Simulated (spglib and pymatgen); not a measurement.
Zr3(V2Fe)2 structure problem

An unreduced description of a crystal follows.

```xyz
18
Lattice="1.9200 7.5063 4.1238 2.2975 4.5359 -0.0089 -8.3334 9.5392 -4.8414" Properties=species:S:1:pos:R:3 pbc="T T T"
Fe     1.2455     8.9372     1.3481
Fe    -6.4872     9.7723    -3.2590
Fe    -4.3784    15.7934    -1.2016
Fe    -1.6690    13.1105     1.0902
V     -1.4798    11.6307    -0.9780
V     -0.2117    11.0239     1.2191
V      2.6941     6.8560     1.4821
V     -5.0376     7.6854    -3.1675
V     -0.5196    15.3796     1.0823
V      0.0962     6.6681     1.3560
V     -0.8637     2.9107    -0.7075
V     -5.3385    12.0403    -3.2634
Zr     1.6199     4.5672    -0.0987
Zr    -3.9634     9.9742    -1.5868
Zr    -1.0432     5.8038    -1.3244
Zr    -4.5476    18.6765    -1.7848
Zr    -1.3003     8.7376    -0.3610
Zr    -4.2093    12.9104    -0.6183
```

Problem. Reduce this cell to its standard setting and name the space group.

Solution. Triclinic, point group -1, Pearson symbol aP18; the primitive cell holds 18 atoms. Sites, in one of the equivalent choices of origin:

Space group P-1 (No. 2); a = 5.0846 Å, b = 5.1034 Å, c = 12.7044 Å, α = 89.03°, β = 88.50°, γ = 61.03°

```json
[
 {"atom": "Zr", "site": "2i", "symmetry": "1", "x": "0.3335", "y": "0.3373", "z": "0.2928"},
 {"atom": "Zr", "site": "2i", "symmetry": "1", "x": "0.9971", "y": "0.0040", "z": "0.3768"},
 {"atom": "Zr", "site": "2i", "symmetry": "1", "x": "0.3324", "y": "0.3335", "z": "0.0424"},
 {"atom": "V", "site": "2i", "symmetry": "1", "x": "0.8315", "y": "0.3353", "z": "0.1676"},
 {"atom": "V", "site": "2i", "symmetry": "1", "x": "0.3355", "y": "0.3279", "z": "0.6658"},
 {"atom": "V", "site": "1a", "symmetry": "-1", "x": "0.0000", "y": "0.0000", "z": "0.0000"},
 {"atom": "V", "site": "1g", "symmetry": "-1", "x": "0.0000", "y": "0.5000", "z": "0.5000"},
 {"atom": "V", "site": "2i", "symmetry": "1", "x": "0.3320", "y": "0.8358", "z": "0.1675"},
 {"atom": "Fe", "site": "1h", "symmetry": "-1", "x": "0.5000", "y": "0.5000", "z": "0.5000"},
 {"atom": "Fe", "site": "2i", "symmetry": "1", "x": "0.1674", "y": "0.1649", "z": "0.8326"},
 {"atom": "Fe", "site": "1f", "symmetry": "-1", "x": "0.5000", "y": "0.0000", "z": "0.5000"}
]
```

Coordinates from mp-1215874 of the Materials Project (computed, not measured). Analysis: spglib and pymatgen, 0.01 Å.
